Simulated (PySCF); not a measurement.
**Worked example: entropy of an ideal gas**

C₂H₃ClO₂Si, SMILES Cl[SiH]1OC=CO1.

Geometry: PBE0-D3(BJ)/def2-SVP. This is a generated structure with no PubChem entry under its InChIKey; it may be hypothetical.

PBE0-D3(BJ)/def2-SVP (PySCF) gives the harmonic wavenumbers 107, 185, 313, 508, 555, 592, 711, 751, 768, 833, 863, 871, 893, 1098, 1108, 1232, 1343, 1705, 2347, 3274, 3296 cm⁻¹ and the rotational temperatures 0.2557, 0.0844, 0.0756 K. The molar mass is 122.58 g/mol, the symmetry number 1, the spin multiplicity 1.

### Question
Work out the entropy at 298.15 K and 1 atm in the rigid-rotor, harmonic-oscillator model.

### Answer

Translation (Sackur–Tetrode at 1 atm): S = R[1.5 ln M + 2.5 ln T − 1.16487] = 168.7 J/(mol K).
Rotation: q = (√π/σ) T^1.5/√(θA θB θC) = 226000, S = R[ln q + 3/2] = 115.0 J/(mol K).
Vibration: with u = 1.4388 ν/T, each mode gives R[u/(e^u − 1) − ln(1 − e^−u)]:
```tsv
ν (cm⁻¹)	modes	u	S (J/(mol K))
107	1	0.52	13.90
185	1	0.89	9.53
313	1	1.51	5.63
508	1	2.45	2.67
555	1	2.68	2.23
592	1	2.86	1.94
711	1	3.43	1.23
751	1	3.62	1.05
768	1	3.71	0.98
833	1	4.02	0.76
863	1	4.16	0.68
871	1	4.20	0.66
893	1	4.31	0.60
1098	1	5.30	0.26
1108	1	5.35	0.25
1232	1	5.95	0.15
1343	1	6.48	0.10
1705	1	8.23	0.02
```
The stiffer modes add less than 0.005 each. Sum 42.6 J/(mol K).
Spin: R ln 1 = 0.0 J/(mol K).
Total 326.3 J/(mol K); the program's own thermochemistry gives 326.4. Translation makes up 52 % and vibration 13 %. Anharmonicity, hindered rotation and orbital degeneracy are left out.
